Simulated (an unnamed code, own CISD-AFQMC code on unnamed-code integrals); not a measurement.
HAlCl, SMILES `[AlH-][Cl]` (lower singlet) (charge -1, multiplicity 1). This singlet lies 1.12 eV below the relaxed triplet at the level composite: frozen-core CCSD(T) with HF/aug-cc-pVQZ and the correlation energy extrapolated as X^-3 from aug-cc-pVTZ and aug-cc-pVQZ, plus CCSDT(Q) minus CCSD(T) in aug-cc-pVDZ // B3LYP-D3(BJ)/def2-TZVPD (unnamed code).

Z-matrix (Å, degrees):
```
Al
H 1 1.6942
Cl 1 2.3314 2 94.90
```
Charge -1, spin multiplicity 1.

Frozen-core energies in aug-cc-pVDZ from the unnamed code at a geometry from B3LYP-D3(BJ)/def2-TZVPD; the HF reference has <S^2> = 0.00 (restricted, and unstable towards unrestricted orbitals) and the T1 diagnostic is 0.013.

| level | energy (Ha) | difference from CCSDT(Q) (mHa) |
|---|---|---|
| HF | -702.06627 | 259.25 |
| MP2 | -702.28690 | 38.61 |
| CCSD | -702.31713 | 8.39 |
| CCSD(T) | -702.32414 | 1.38 |
| CCSDT | -702.32497 | 0.55 |
| phaseless AFQMC, CISD trial (own CISD-AFQMC code on the unnamed code integrals; ±0.20 mHa) | -702.32478 | 0.73 |
| CCSDT(Q) | -702.32552 | 0.00 |
